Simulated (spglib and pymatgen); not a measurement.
Total pair distribution g(r) of the ideal crystal, all pairs weighted alike, broadened by a Gaussian of σ = 0.08 Å:

(r (Å), g(r)): (1.9, 0.00); (2.0, 0.12); (2.1, 1.42); (2.2, 3.62); (2.3, 1.94); (2.4, 0.28); (2.5, 0.31); (2.6, 0.72); (2.7, 1.26); (2.8, 0.79); (2.9, 1.27); (3.0, 3.49); (3.1, 2.56); (3.2, 0.47); (3.3, 0.09); (3.4, 0.59); (3.5, 1.08); (3.6, 0.44); (3.7, 0.35); (3.8, 1.32); (3.9, 1.18); (4.0, 0.50); (4.1, 0.98); (4.2, 0.74); (4.3, 0.55); (4.4, 1.66); (4.5, 1.46); (4.6, 0.66); (4.7, 0.45); (4.8, 0.76); (4.9, 1.51); (5.0, 0.85); (5.1, 0.47); (5.2, 0.67); (5.3, 0.53); (5.4, 1.62); (5.5, 2.22); (5.6, 1.54); (5.7, 0.96); (5.8, 0.53); (5.9, 0.67); (6.0, 1.05)

To which candidate does the pair distribution belong?
(A) Pr(CoP)2, I4/mmm (No. 139), a = b = 3.8525 Å, c = 10.3508 Å, α = β = γ = 90.00°
(B) Ca(CdP)2, P-3m1 (No. 164), a = b = 4.2923 Å, c = 7.0555 Å, α = β = 90.00°, γ = 120.00°
(C) Ca(CoP)2, I4/mmm (No. 139), a = b = 3.8455 Å, c = 9.5199 Å, α = β = γ = 90.00°
(D) Ca3BiP, Pm-3m (No. 221), a = b = c = 5.4175 Å, α = β = γ = 90.00°

C, Ca(CoP)2, I4/mmm (No. 139), a = b = 3.8455 Å, c = 9.5199 Å, α = β = γ = 90.00°

Other candidates: Ca3BiP, DFT-relaxed, Materials Project mp-1013558; Pr(CoP)2, DFT-relaxed, Materials Project mp-5054; Ca(CdP)2, DFT-relaxed, Materials Project mp-9570.

The structure is the DFT-relaxed one (GGA, GGA+U or r2SCAN) of Materials Project entry mp-3210. By spglib and pymatgen, symprec 0.01 Å.
